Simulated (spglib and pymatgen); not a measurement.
```cif
data_Fe48Mo48N16
_chemical_formula_sum 'Fe48 Mo48 N16'
_space_group_name_H-M_alt 'Fd-3m :1'
_space_group_IT_number 227
_space_group_name_Hall 'F 4d 2 3 -1d'
_cell_length_a 11.12420
_cell_length_b 11.12420
_cell_length_c 11.12420
_cell_angle_alpha 90.000
_cell_angle_beta 90.000
_cell_angle_gamma 90.000
loop_
_atom_site_label
_atom_site_type_symbol
_atom_site_symmetry_multiplicity
_atom_site_Wyckoff_symbol
_atom_site_fract_x
_atom_site_fract_y
_atom_site_fract_z
_atom_site_occupancy
Fe1 Fe 16 c 0.12500 0.12500 0.12500 1
Fe2 Fe 32 e 0.33108 0.33108 0.33108 1
Mo1 Mo 48 f 0.00000 0.00000 0.30499 1
N1 N 16 d 0.62500 0.62500 0.62500 1
```

Question: Compute the powder pattern for Mo Kα radiation (λ = 0.71073 Å).

Answer: Simulated powder pattern, Mo Kα, λ = 0.71073 Å (kinematic, ideal powder, no thermal factors, no anomalous dispersion; the 30 strongest lines at most, above 1 %, up to 2θ = 45°):

```json
[
 {"2θ (°)": "10.37", "I/Imax (%)": "1.6", "hkl": "(220)"},
 {"2θ (°)": "14.68", "I/Imax (%)": "6.5", "hkl": "(400)"},
 {"2θ (°)": "16.01", "I/Imax (%)": "16", "hkl": "(331)"},
 {"2θ (°)": "18.01", "I/Imax (%)": "43", "hkl": "(422)"},
 {"2θ (°)": "19.11", "I/Imax (%)": "100", "hkl": "(511)+(333)"},
 {"2θ (°)": "20.82", "I/Imax (%)": "34", "hkl": "(440)"},
 {"2θ (°)": "22.10", "I/Imax (%)": "6.9", "hkl": "(442)"},
 {"2θ (°)": "24.47", "I/Imax (%)": "4.7", "hkl": "(622)"},
 {"2θ (°)": "26.37", "I/Imax (%)": "7.8", "hkl": "(551)+(711)"},
 {"2θ (°)": "28.41", "I/Imax (%)": "8.2", "hkl": "(731)+(553)"},
 {"2θ (°)": "29.61", "I/Imax (%)": "1.2", "hkl": "(800)"},
 {"2θ (°)": "30.32", "I/Imax (%)": "10", "hkl": "(733)"},
 {"2θ (°)": "31.46", "I/Imax (%)": "43", "hkl": "(822)+(660)"},
 {"2θ (°)": "32.12", "I/Imax (%)": "10", "hkl": "(555)+(751)"},
 {"2θ (°)": "32.34", "I/Imax (%)": "1.4", "hkl": "(662)"},
 {"2θ (°)": "33.84", "I/Imax (%)": "3.9", "hkl": "(753)+(911)"},
 {"2θ (°)": "34.05", "I/Imax (%)": "2.6", "hkl": "(842)"},
 {"2θ (°)": "34.88", "I/Imax (%)": "1.1", "hkl": "(664)"},
 {"2θ (°)": "37.07", "I/Imax (%)": "18", "hkl": "(933)+(771)"},
 {"2θ (°)": "38.03", "I/Imax (%)": "6.8", "hkl": "(10 2 0)+(862)"},
 {"2θ (°)": "38.59", "I/Imax (%)": "7.1", "hkl": "(773)+(951)"},
 {"2θ (°)": "38.78", "I/Imax (%)": "3.6", "hkl": "(10 2 2)+(666)"},
 {"2θ (°)": "41.50", "I/Imax (%)": "1.4", "hkl": "(11 1 1)+(775)"},
 {"2θ (°)": "42.89", "I/Imax (%)": "2.9", "hkl": "(955)+(971)"},
 {"2θ (°)": "43.06", "I/Imax (%)": "1.2", "hkl": "(10 4 4)+(882)"},
 {"2θ (°)": "43.74", "I/Imax (%)": "5.6", "hkl": "(10 6 0)+(866)"}
]
```

The structure is the DFT-relaxed one (GGA, GGA+U or r2SCAN) of Materials Project entry mp-510619. By spglib and pymatgen, symprec 0.01 Å.
